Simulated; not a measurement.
Input and output of a self-consistent single point for MnS (Fm-3m, 4 atoms in the cell) (unnamed code)

Computed with PBE (plane waves, PAW; the unnamed code).

Input:

Input for the unnamed code:
```yaml
crystal:
  lattice:
    - [5.246100, 2.623050, 2.623050]
    - [2.623050, 5.246100, 2.623050]
    - [2.623050, 2.623050, 5.246100]
  atoms:
    - { symbol: Mn, position: [0.000000, 0.000000, 0.000000], spin: 5.0 }
    - { symbol: Mn, position: [0.500000, 0.500000, 0.500000], spin: -5.0 }
    - { symbol: S, position: [0.250000, 0.250000, 0.250000] }
    - { symbol: S, position: [0.750000, 0.750000, 0.750000] }
basis:
  ecutwfc: 420.0
kpoints:
  mp_grid:
    grid: [8, 8, 8]
hamiltonian:
  xc: pbe
  pseudopotentials:
    kind: paw
magnetization:
  spin_polarized: true
scf:
  occupations:
    method: fermi_dirac
    width: 0.02
output:
  forces: true
  eigenvalues: true
  stress: true
```

Log, with long lists cut:

```
WARN dft: RAYON_NUM_THREADS=1 ignored (pool sized by the plan → 1); use --threads N
basis.fft_grid_basis auto: the FFT boxes are laid along the combinations [[1, 0, -1], [0, 1, -1], [0, 0, 1]] of the cell's own vectors, 3.710, 3.710 and 6.425 …
Pseudopotentials: kind: paw
Pseudopotential: Mn, paw, valence charge 15
Pseudopotential: S, paw, valence charge 6
Crystal: 4 atoms, lattice volume = 72.190 Å³
Basis set: ecut = 420 eV, 1443 PW (Γ), FFT grids on a1−a3, a2−a3, a3, exchange–correlation on 50×50×90 points (8 copies of the dense FFT grid, shifted against one another)
Bands: 32, of which v1, the nominal top of the filled ones, is band 21 counted from 1 (20 counted from 0)
Symmetry: 12 space group operations
Space group: R-3m (ITA 166), of the structure as read, at distance tolerance 4.2e-5 Å
Magnetic group: BNS 166.102 (UNI 1332), of the structure as read, at distance tolerance 4.2e-5 Å
k-points: 65 of 512
Initial density: superposition of atomic densities (chi_scale 0.1, normalization cell, long waves kept (reshape's long-wave potential 0.00 eV rms))
Starting moments: Σ|m| = 10 μB on 2 of 4 sites
Starting magnetic order: antiferromagnet; a translation exchanges its spin sublattices: spin-degenerate at every k-point
Initial wavefunctions: pseudopotential atomic-orbital guess
Eigensolver: davidson
Functional: x = pbe(κ = 0.804, μ = 0.2195149727645171), c = pbe(β = 0.06672455060314922)
the translation (0.5, 0.5, 0.5) carries every atom to within crystal.symmetry.tolerance of an atom of its element with the starting moment reversed, but both …
SCF iter   1: F=—  HF=-9603.770077 eV  |F-HF|=—  |Δ(HF+E_count)|=         —  Δρ=4.44e-2 (↑4.44e-2 ↓4.44e-2)  dr2=4.28e0  dr2_m=9.24e-2  M=0.000 μB ∫|m|=8.968 μB  β_m=0.30  ethr=3.10e-3  ⟨swp⟩=4.1  Hψ=15547  notcnv=0
Mixer restart at iter 1: flushing history
all-band conjugate gradients solve this SCF's bands
preconditioner: auto → Resta (q_TF=auto, 2.493 Å⁻¹)
spin=Collinear: Resta preconditioning applied to the charge; magnetization (m = ρ↑ − ρ↓) channel mixes plain (no charge-response kernel on spin).
SCF iter   2: F=—  HF=-9603.675926 eV  |F-HF|=—  |Δ(HF+E_count)|=   9.42e-2  Δρ=2.16e-2 (↑2.16e-2 ↓2.16e-2)  dr2=9.23e-1  dr2_m=7.91e-2  M=0.000 μB ∫|m|=9.003 μB  β_m=0.41  ethr=3.10e-3  ⟨swp⟩=3.2  Hψ=8069  notcnv=0  defer=626
SCF iter   3: F=—  HF=-9603.858142 eV  |F-HF|=—  |Δ(HF+E_count)|=   1.82e-1  Δρ=1.05e-2 (↑1.05e-2 ↓1.05e-2)  dr2=1.09e-1  dr2_m=4.75e-2  M=0.000 μB ∫|m|=8.974 μB  β_m=0.70  ethr=2.20e-3  ⟨swp⟩=2.2  Hψ=6346  notcnv=0  defer=608
SCF iter   4: F=—  HF=-9603.882825 eV  |F-HF|=—  |Δ(HF+E_count)|=   2.47e-2  Δρ=2.88e-3 (↑2.88e-3 ↓2.88e-3)  dr2=1.56e-2  dr2_m=3.48e-4  M=0.000 μB ∫|m|=8.956 μB  β_m=0.78  ethr=2.59e-4  ⟨swp⟩=2.6  Hψ=7254  notcnv=0  defer=592
SCF iter   5: F=—  HF=-9603.886516 eV  |F-HF|=—  |Δ(HF+E_count)|=   3.69e-3  Δρ=6.09e-4 (↑6.09e-4 ↓6.09e-4)  dr2=9.14e-4  dr2_m=5.16e-6  M=0.000 μB ∫|m|=8.964 μB  β_m=0.89  ethr=3.71e-5  ⟨swp⟩=2.5  Hψ=7206  notcnv=0  defer=594
SCF iter   6: F=—  HF=-9603.886992 eV  |F-HF|=—  |Δ(HF+E_count)|=   4.75e-4  Δρ=1.40e-4 (↑1.40e-4 ↓1.37e-4)  dr2=4.99e-5  dr2_m=7.62e-7  M=0.000 μB ∫|m|=8.965 μB  β_m=0.95  ethr=2.18e-6  ⟨swp⟩=2.0  Hψ=6416  notcnv=0  defer=594
SCF iter   7: F=—  HF=-9603.887023 eV  |F-HF|=—  |Δ(HF+E_count)|=   3.12e-5  Δρ=2.79e-5 (↑2.79e-5 ↓2.43e-5)  dr2=1.28e-6  dr2_m=4.62e-8  M=0.000 μB ∫|m|=8.965 μB  β_m=0.97  ethr=1.19e-7  ⟨swp⟩=2.0  Hψ=5680  notcnv=0  defer=594
SCF iter   8: F=—  HF=-9603.887025 eV  |F-HF|=—  |Δ(HF+E_count)|=   1.89e-6  Δρ=1.79e-5 (↑1.79e-5 ↓1.59e-5)  dr2=5.38e-7  dr2_m=3.14e-8  M=-0.000 μB ∫|m|=8.965 μB  β_m=0.74  ethr=3.04e-9  ⟨swp⟩=2.0  Hψ=6775  notcnv=0  defer=594
SCF iter   9: F=—  HF=-9603.887025 eV  |F-HF|=—  |Δ(HF+E_count)|=   1.09e-7  Δρ=3.35e-6 (↑2.35e-6 ↓3.35e-6)  dr2=9.02e-9  dr2_m=1.63e-9  M=0.000 μB ∫|m|=8.965 μB  β_m=0.87  ethr=1.28e-9  ⟨swp⟩=2.4  Hψ=6530  notcnv=0  defer=594
SCF iter  10: F=-9603.887025 eV  HF=-9603.887025 eV  |F-HF|=8.80e-10  |Δ(HF+E_count)|=   2.63e-8  Δρ=1.05e-6 (↑1.05e-6 ↓9.54e-7)  dr2=2.08e-9  dr2_m=9.82e-11  M=0.000 μB ∫|m|=8.965 μB  ethr=2.15e-11  ⟨swp⟩=6.9  Hψ=19075  notcnv=0
SCF 1 converged in 10 iterations: F = -9603.887025 eV  dr2 = 2.08e-9
SCF converged after 10 iterations
Magnetization: 0.0000 μB (21.0000 up, 21.0000 down)
Absolute magnetization: 8.9679 μB (∫|ρ↑−ρ↓|, with the PAW one-centre terms)
Spin contamination: 4.6977 ħ² per cell (⟨S²⟩ above its minimum at these occupations)
Per-site moments (μB) at R_I (Å): [(4.188934506935638, 1.082008125), (-4.188934430774591, 1.082008125), (-1.4239181240350373e-7, 1.082008125), (-1.4239181237955732e-7, 1.082008125)]
Free energy (F): -9603.887025 eV
Harris-Foulkes:  -9603.887025 eV  (|F-HF|=8.80e-10)
Internal energy: -9603.887025 eV  (E = F + TS)
E sigma→0 (E₀):  -9603.887025 eV
Fermi energy:    9.992252 eV
--- Per-component energies (eV) ---
  E_band       = -604.385244
  E_kinetic    = 811.165913
  E_local      = -4956.713298  (includes V_loc(G=0)·N_el)
  E_nonlocal   = 562.575457
  E_hartree    = 2033.274910
  E_xc         = -415.283904
  E_vxc        = -457.397246  (∫ρ·V_xc dr)
  E_paw        = -3815.906242  (= ΣΔE_a)
  E_vpaw       = -630.569572  (= ΣTr[D̂ρ^β])
  E_aug_tail   = -0.000016  (compensation charges beyond the density's cutoff)
  E_ewald      = -3822.999843
  E_smearing   = -0.000000  (= −TS)
  E_closure    = 0.000000  (closes the sum)
  Σ components = -9603.887025   (vs F -9603.887025, Δ=0.00e0)
--- Forces (eV/Å), atoms counted from 1 ---
  atom   1  Mn     0.00000000     0.00000000    -0.00000000
  atom   2  Mn     0.00000000     0.00000000    -0.00000000
  atom   3  S      0.00000026     0.00000026     0.00000026
  atom   4  S     -0.00000026    -0.00000026    -0.00000026
  max |Σ_I F_I| component: 0.00e0 eV/Å
--- Stress (GPa, compression-positive) ---
       -4.502920      -0.218711      -0.218711
       -0.218711      -4.502920      -0.218711
       -0.218711      -0.218711      -4.502920
  P = ⅓ Tr σ = -4.5029 GPa (-45.029 kbar)
  The stress holds the Pulay correction. Without it, at fixed plane waves, as pw.x and ABINIT print it: P = -4.5405 GPa
--- Band table (eV; the first three rows and the last of 130) ---
  k-point 0 ↑: bands = ["-71.8003", "-67.1643", "-40.5545", "-40.5523", "-40.5523", "-36.0099", "-36.0099", "-35.9956", "-4.2789", "-3.0175", "3.4197", "5.7007", "5.7007", "6.9653", "6.9653", "7.1425", "8.2728", "8.2728", "8.2796", "8.4173", [...]
  k-point 1 ↑: bands = ["-71.8002", "-67.1642", "-40.5544", "-40.5531", "-40.5525", "-36.0110", "-36.0102", "-35.9954", "-4.1433", "-2.9826", "3.6228", "5.5750", "5.7308", "6.6543", "6.8515", "7.0868", "7.3715", "7.9005", "8.0632", "8.5756", [...]
  k-point 2 ↑: bands = ["-71.8001", "-67.1641", "-40.5550", "-40.5542", "-40.5530", "-36.0137", "-36.0109", "-35.9950", "-3.7781", "-2.8983", "4.1476", "5.2343", "5.4700", "5.7780", "6.6651", "6.6700", "7.0578", "7.6512", "7.7417", "8.7567", [...]
  k-point 64 ↓: bands = ["-71.8003", "-67.1643", "-40.5545", "-40.5523", "-40.5523", "-36.0099", "-36.0099", "-35.9955", "-3.7570", "-3.7085", "5.0199", "5.5792", "5.8860", "5.8860", "6.9827", "6.9827", "7.2480", "7.2480", "7.4430", "9.5391", [...]
```

The run converged in 10 iterations.

The starting cell has typed, rounded lattice constants, without a prior relaxation at this level. Its lattice was rescaled by up to half a per cent. The magnetic order is the one reached from the typed start; others were not searched systematically. With a pressure of about -5 GPa the cell is away from its equilibrium volume at this level. The unnamed code's pressure includes its estimate of the finite-basis (Pulay) stress.
